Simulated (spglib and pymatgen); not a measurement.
Space group Pna2₁ (No. 33); a = 7.9644 Å, b = 9.4141 Å, c = 6.2235 Å, α = β = γ = 90.00°

| atom | site | symmetry | x | y | z |
|---|---|---|---|---|---|
| Na | 4a | 1 | 0.1399 | 0.8144 | 0.1562 |
| Zn | 4a | 1 | 0.0059 | 0.4979 | 0.4042 |
| Mo | 4a | 1 | 0.1217 | 0.1731 | 0.1521 |
| O | 4a | 1 | 0.1068 | 0.2792 | 0.9117 |
| O | 4a | 1 | 0.1119 | 0.2849 | 0.3900 |
| O | 4a | 1 | 0.4523 | 0.4456 | 0.1579 |
| O | 4a | 1 | 0.1178 | 0.5680 | 0.1507 |
| O | 4a | 1 | 0.3119 | 0.0632 | 0.1521 |

Q: List the strongest reflections for Fe Kα radiation (λ = 1.93735 Å).

A: Simulated powder pattern, Fe Kα, λ = 1.93735 Å (kinematic, ideal powder, no thermal factors, no anomalous dispersion; the 30 strongest lines at most, above 1 %, up to 2θ = 90°):

```
2θ (°)  d (Å)  I/Imax (%)    hkl
------  -----  ----------  -----
18.33   6.080          43  (110)
21.51   5.192         100  (011)
25.74   4.349          36  (111)
27.66   4.052          27  (120)
28.16   3.982          33  (200)
30.63   3.668          56  (210)
33.15   3.396          51  (121)
33.57   3.354          92  (201)
36.27   3.112          12  (002)
37.16   3.040          23  (220)
38.75   2.920          84  (130)
40.94   2.770          97  (112)
41.54   2.732          45  (221)
43.00   2.643          46  (131)
43.82   2.596          19  (022)
44.56   2.555          16  (310)
46.22   2.468          24  (122)
46.54   2.452          15  (202)
52.90   2.175          14  (222)
60.35   1.927          22  (331)
62.14   1.877          18  (042)
63.54   1.840          13  (203)
63.77   1.834          27  (420)
69.55   1.698          49  (332)
69.89   1.691          12  (133)
70.56   1.677          23  (402)
75.69   1.579          31  (152)
77.01   1.556          21  (004)
80.88   1.493          12  (252)
89.74   1.373          18  (134)
```

The structure is the DFT-relaxed one (GGA, GGA+U or r2SCAN) of Materials Project entry mp-727688. (spglib and pymatgen; tolerance 0.01 Å.)
